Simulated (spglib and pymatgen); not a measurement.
```yaml
crystal:
  lattice:
    - [5.60929, 0.00000, 0.00000]
    - [-2.80465, 4.85779, 0.00000]
    - [0.00000, 0.00000, 10.33288]
  atoms:
    - { symbol: In, position: [0.00000, 0.00000, 0.00000] }
    - { symbol: In, position: [0.66667, 0.33333, 0.50000] }
    - { symbol: In, position: [0.33333, 0.66667, 0.50000] }
    - { symbol: In, position: [0.00000, 0.00000, 0.65713] }
    - { symbol: In, position: [0.00000, 0.00000, 0.34287] }
    - { symbol: B, position: [0.66667, 0.33333, 0.14677] }
    - { symbol: B, position: [0.66667, 0.33333, 0.85323] }
    - { symbol: B, position: [0.33333, 0.66667, 0.14677] }
    - { symbol: B, position: [0.33333, 0.66667, 0.85323] }
    - { symbol: Ir, position: [0.00000, 0.47610, 0.27584] }
    - { symbol: Ir, position: [0.47610, 0.00000, 0.72416] }
    - { symbol: Ir, position: [0.52390, 0.52390, 0.27584] }
    - { symbol: Ir, position: [0.00000, 0.47610, 0.72416] }
    - { symbol: Ir, position: [0.47610, 0.00000, 0.27584] }
    - { symbol: Ir, position: [0.52390, 0.52390, 0.72416] }
    - { symbol: Ir, position: [0.00000, 0.47843, 0.00000] }
    - { symbol: Ir, position: [0.47843, 0.00000, 0.00000] }
    - { symbol: Ir, position: [0.52157, 0.52157, 0.00000] }
```

**Question.** Give the reciprocal lattice vectors (with 2π) and the volume of the Brillouin zone.

**Answer.** rows in 1/Å:
```
1.1201  0.6467  0.0000
0.0000  1.2934  0.0000
0.0000  0.0000  0.6081
```

Zone volume 0.8810 Å⁻³.

**Question.** How many irreducible k-points remain of a Γ-centred 9×9×5 mesh, with time reversal?

**Answer.** 36 of 405.

**Question.** Which high-symmetry points and path would a band plot use?

**Answer.** One answer among several that fit: the path of Hinuma et al. (seekpath, lattice type hP2): Γ–M, M–K, K–Γ, Γ–A, A–L, L–H, H–A, L–M, H–K.

```csv
point,k1,k2,k3
Γ,0.0000,0.0000,0.0000
M,0.5000,0.0000,0.0000
K,0.3333,0.3333,0.0000
A,0.0000,0.0000,0.5000
L,0.5000,0.0000,0.5000
H,0.3333,0.3333,0.5000
```

The structure is the DFT-relaxed one (GGA, GGA+U or r2SCAN) of Materials Project entry mp-570692. (spglib and pymatgen; tolerance 0.01 Å.)
